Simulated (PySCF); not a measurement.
Be3, SMILES [Be]1[Be][Be]1. Coordinates come from a B3LYP-D3(BJ)/def2-TZVPD optimisation.

Calculation: B3LYP-D3(BJ)/def2-TZVPD (PySCF).

Harmonic wavenumbers (cm⁻¹): 442, 442, 482. Rotational constants (GHz): 23.44, 23.44, 11.72; symmetry number 6.

Q: Work out the zero-point energy and the ideal-gas rigid-rotor harmonic-oscillator thermochemistry at 298.15 K and 1 atm.

A: ZPE = ½ Σ hcν = ½ × 1366 cm⁻¹ = 1.95 kcal/mol. H − E(el) = 4.81 kcal/mol. Entropy in cal/(mol K): translation 35.82, rotation 17.88, vibration 2.34, total 56.04. G − E(el) = -11.90 kcal/mol. Cp = 12.00 cal/(mol K).
